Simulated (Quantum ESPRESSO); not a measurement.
```
Ba2ClF3
1.0
    4.49766     0.00000     0.00000
   -2.24883     3.89509     0.00000
    0.00000     0.00000     7.50076
Ba Cl F
2 1 3
Direct
  0.66667   0.33333   0.20124
  0.33333   0.66667   0.79876
  0.00000   0.00000   0.50000
  0.00000   0.00000   0.00000
  0.66667   0.33333   0.83573
  0.33333   0.66667   0.16427
```
The geometry is a computed Materials Project entry, not a measured one. It is Ba2ClF3 in P-3m1; whether this form has been observed was not checked. Stability against distortions was not tested.

With PBE (a modified build of Quantum ESPRESSO; gradients by PAW reconstruction on its ground state; JTH PAW datasets, 25 Ha):

```json
[
 {"quantity": "Vzz Ba (a.u.)", "PBE": "1.104"}
]
```

Cores are frozen. Against all-electron runs on small test molecules, this scheme's |Vzz| missed by −3 to −9 % on Cl, −6 to +4 % (−29 % in KF) on F. Ba had no test against all-electron runs. Spin–orbit coupling is left out, a limit on Ba.

What does the LDA, on its own JTH datasets and the same geometry, give?


```json
[
 {"quantity": "Vzz Ba (a.u.)", "LDA": "1.092", "LDA − PBE": "-0.011"}
]
```

As single numbers, gradients under 0.02 a.u. lie near what cutoff and mesh leave (some 0.003 a.u. in our sweeps).
